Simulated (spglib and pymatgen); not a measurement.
# Gd(Sn3Ru2)2 structure problem

Space group I-42m (No. 121); a = b = 6.8819 Å, c = 9.8157 Å, α = β = γ = 90.00°

```
atom  site  symmetry       x       y       z
----  ----  --------  ------  ------  ------
Gd      2b      -42m  0.0000  0.0000  0.5000
Sn      4c      222.  0.0000  0.5000  0.0000
Sn      8i       ..m  0.1750  0.1750  0.2059
Ru      8i       ..m  0.3264  0.3264  0.4223
```

### Question
Which lines does a powder of this crystal give with Cu Kα radiation (λ = 1.54184 Å)?

### Answer
Simulated powder pattern, Cu Kα, λ = 1.54184 Å (kinematic, ideal powder, no thermal factors, no anomalous dispersion; the 30 strongest lines at most, above 1 %, up to 2θ = 90°):

```tsv
2θ (°)	d (Å)	I/Imax (%)	hkl
15.73	5.635	11	(101)
18.07	4.908	16	(002)
25.78	3.456	11	(112)
30.25	2.955	33	(103)
30.44	2.937	88	(211)
31.76	2.817	83	(202)
36.62	2.454	12	(004)
36.94	2.433	53	(220)
40.23	2.242	100	(213)
40.38	2.234	72	(301)
41.20	2.191	68	(114)
41.42	2.180	18	(222)
41.49	2.176	38	(310)
45.39	1.998	16	(204)
53.00	1.728	35	(224)
55.76	1.649	16	(323)
55.88	1.645	14	(411)
56.70	1.624	12	(402)
56.75	1.622	19	(330)
60.13	1.539	16	(420)
62.46	1.487	36	(413)
62.90	1.477	16	(206)
63.34	1.468	12	(422)
68.26	1.374	10	(107)
72.50	1.304	32	(424)
81.37	1.183	12	(514)
81.57	1.180	10	(530)
83.68	1.156	11	(208)
84.46	1.147	15	(600)
86.03	1.130	16	(327)
```

Coordinates from mp-21869 of the Materials Project (computed, not measured). Worked out with spglib and pymatgen to 0.01 Å.
